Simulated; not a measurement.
Worked example: self-consistent single point of Ta (Pm-3m, 1 atom in the cell) in the unnamed code.

Method of the run: PBE (plane waves, PAW; the unnamed code).

```xyz
1
Lattice="2.7283 0.0000 0.0000 0.0000 2.7283 0.0000 0.0000 0.0000 2.7283" Properties=species:S:1:pos:R:3 pbc="T T T"
Ta     0.0000     0.0000     0.0000
```

Reference input (self-consistent single point, DFT, PBE, plane waves, default PAW files): basis.ecutwfc = 30.9 Ry; kpoints.mp_grid.grid = 16 16 16; hamiltonian.xc = pbe; hamiltonian.pseudopotentials = {kind: paw}, with the files named one by one; scf.occupations.method = cold; scf.occupations.width = 0.0147 Ry. This run's input differs from it in these lines:

Input for the unnamed code:
```diff
@@ -9,3 +9,3 @@
 basis:
-  ecutwfc: 30.9 Ry
+  ecutwfc: 12.5 Ry
 kpoints:
```

Log, with long lists cut:

```
SCF iter   1: F=—  HF=-9927.259274 eV  |F-HF|=—  |Δ(HF+E_count)|=         —  Δρ=6.40e-2  dr2=4.21e-1  ethr=1.77e-3  ⟨swp⟩=4.2  Hψ=9207  notcnv=0
all-band conjugate gradients solve this SCF's bands
preconditioner: auto → none
SCF iter   2: F=—  HF=-9927.099226 eV  |F-HF|=—  |Δ(HF+E_count)|=   1.60e-1  S|Δr|=    0.00e0  Δρ=3.54e-2  dr2=1.25e-1  ethr=1.77e-3  ⟨swp⟩=2.4  Hψ=3887  notcnv=0  defer=15
   [... lines left out ...]
SCF iter   5: F=—  HF=-9927.035744 eV  |F-HF|=—  |Δ(HF+E_count)|=   3.84e-4  S|Δr|=    0.00e0  Δρ=8.59e-6  dr2=6.49e-9  ethr=7.69e-10  ⟨swp⟩=3.7  Hψ=7443  notcnv=0
SCF iter   6: F=-9927.035744 eV  HF=-9927.035744 eV  |F-HF|=6.55e-11  |Δ(HF+E_count)|=   4.13e-9  S|Δr|=    0.00e0  Δρ=1.33e-6  dr2=1.96e-10  ethr=4.99e-11  ⟨swp⟩=1.7  Hψ=4631  notcnv=0
the search or the solves at the SCF's close seem to have found levels that the self-consistency loop had missed (the run counts 1) …
SCF 1 converged in 6 iterations: F = -9927.035744 eV  dr2 = 1.96e-10
Stability not checked (fill_not_monotonic)
Free energy (F): -9927.035744 eV
Internal energy: -9927.043953 eV  (E = F + TS)
E sigma→0 (E₀):  -9927.038480 eV
Entropy (-TS):   0.008210 eV (8.210 meV/atom)
Fermi energy:    16.274498 eV
--- Forces (eV/Å), atoms counted from 1 ---
  atom   1  Ta    -0.00000000    -0.00000000    -0.00000000
--- Stress (GPa, compression-positive) ---
       -9.891339      -0.000000       0.000000
        0.000000      -9.891339       0.000000
        0.000000       0.000000      -9.891339
  P = ⅓ Tr σ = -9.8913 GPa (-98.913 kbar)
  The stress holds the Pulay correction. Without it, at fixed plane waves, as pw.x and ABINIT print it: P = -140.1330 GPa
```

The run converged in 6 iterations. Against the reference run the free energy goes up by 4.09 eV/atom and the pressure goes from 2.68 to -9.89 GPa.

The starting cell was generated: these elements placed on a structure prototype, without a prior relaxation; it need not be a known phase or ordering of this composition. Spin polarisation is off. The unnamed code's pressure includes its estimate of the finite-basis (Pulay) stress. Without the estimate this run gives -140.13 GPa. The cutoff lies below the one recommended for these files.
